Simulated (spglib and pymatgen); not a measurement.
## YbSn₃ in Pm-3m

Space group Pm-3m (No. 221); a = b = c = 4.731 Å, α = β = γ = 90.00°

```tsv
atom	site	symmetry	x	y	z
Yb	1a	m-3m	0.0000	0.0000	0.0000
Sn	3c	4/mm.m	0.0000	0.5000	0.5000
```

### Question
List all atoms of the conventional cell.

### Answer
4 atoms, in fractional coordinates:

```tsv
atom	x	y	z
Yb	0.0000	0.0000	0.0000
Sn	0.0000	0.5000	0.5000
Sn	0.5000	0.0000	0.5000
Sn	0.5000	0.5000	0.0000
```

The structure is the DFT-relaxed one (GGA, GGA+U or r2SCAN) of Materials Project entry mp-2751. By spglib and pymatgen, symprec 0.01 Å.
